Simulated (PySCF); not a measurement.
Gas-phase reaction: W₂O₆ + 2 O + 4 H ⇌ 2 WO₂(OH)₂

Method: PySCF energies (xtb for GFN2) plus ideal-gas RRHO corrections (1 bar). † marks an energy on the PBE0/def2-TZVP geometry and frequencies; other levels use their own. CCSD(T) freezes the core. Open shells (unrestricted): O (multiplicity 3, electronic degeneracy 9), H (multiplicity 2); the rest are closed-shell singlets. GFN2 has no spin-polarisation term. Spin-orbit splitting is ignored; it lowers the true energy and changes the entropy of O. B3LYP is the form with VWN-RPA correlation. W: scalar-relativistic def2 core potential, no spin-orbit coupling. No R ln 2 is added for the mirror-image form of WO₂(OH)₂. W₂O₆: computed as isolated molecules; such fragments, hydroxides, amides, oligomers or adducts are transient or little studied in the gas. CCSD(T) isn't extrapolated to the basis-set limit. The harmonic model lacks anharmonicity and excited electronic states, which grow with temperature; levels with a mode under 35 cm⁻¹ are left out. Soft modes under 120 cm⁻¹ make the harmonic entropy rough for W₂O₆. Warning, large T1 diagnostic: W₂O₆, WO₂(OH)₂ (CCSD(T)/def2-SVP†). Warning, point group unlike the PBE0 one: WO₂(OH)₂ (GFN2-xTB).

ΔH° and ΔS° at 298 K: B3LYP/def2-TZVP† -1994 kJ, -504 J/K; CCSD(T)/def2-SVP† -1851 kJ, -504 J/K; GFN2-xTB -2804 kJ, -504 J/K; M06-2X/def2-TZVP† -2001 kJ, -504 J/K.

### Question
With the heat capacities included, give log10 K (1 bar) at 500, 600, 800, 1200, 1400 K from B3LYP/def2-TZVP†, CCSD(T)/def2-SVP†, GFN2-xTB, M06-2X/def2-TZVP†.

### Answer
```csv
T (K),B3LYP/def2-TZVP†,CCSD(T)/def2-SVP†,GFN2-xTB,M06-2X/def2-TZVP†
500,181.7,166.8,266.4,182.5
600,146.8,134.4,217.4,147.5
800,103.1,93.8,156.1,103.6
1200,59.2,53.0,94.6,59.5
1400,46.6,41.3,77.0,46.9
```
